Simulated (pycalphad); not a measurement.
Source of the numbers: pycalphad with the COST 507 light-alloy database (1999); pressure 1 atm. The database dates from 1999; later assessments differ in places, in temperatures and in the compounds included. The system is extrapolated from its subsystems; higher-order compounds may be missing. Kinetics are ignored, which matters at the lower temperatures.

Molar enthalpy of Mg-0.67Cu-4.77Li (at.%) in equilibrium (SER reference):

```
T (°C)  H (kJ/mol)           phases
------  ----------  ---------------
777          29.79           LIQUID
737          28.43           LIQUID
697          27.07           LIQUID
657          25.71           LIQUID
637          25.03           LIQUID
617          18.45  HCP_A3 + LIQUID
577          15.73  HCP_A3 + LIQUID
537          14.21  HCP_A3 + LIQUID
497          12.88  HCP_A3 + LIQUID
477          11.91   HCP_A3 + CUMG2
457          11.31   HCP_A3 + CUMG2
417          10.13   HCP_A3 + CUMG2
377           8.96   HCP_A3 + CUMG2
337           7.82   HCP_A3 + CUMG2
297           6.69   HCP_A3 + CUMG2
257           5.58   HCP_A3 + CUMG2
217           4.48   HCP_A3 + CUMG2
177           3.40   HCP_A3 + CUMG2
137           2.34   HCP_A3 + CUMG2
97            1.30   HCP_A3 + CUMG2
```

Cooling from 637 °C to 477 °C, across the freezing range, releases 13.1 kJ/mol, or 553 J/g. The slope is 34 J/(mol K) in the liquid and 30 J/(mol K) just below the solidus, where it includes any heat of precipitation. Liquidus 634 °C, solidus 491 °C. Changes were sought between steps of 20 K, so a narrower field can be missed.

Database names, with the compositions (at.%) that they take in these runs: CUMG2: Mg 67 Cu 33. HCP_A3 is hcp.
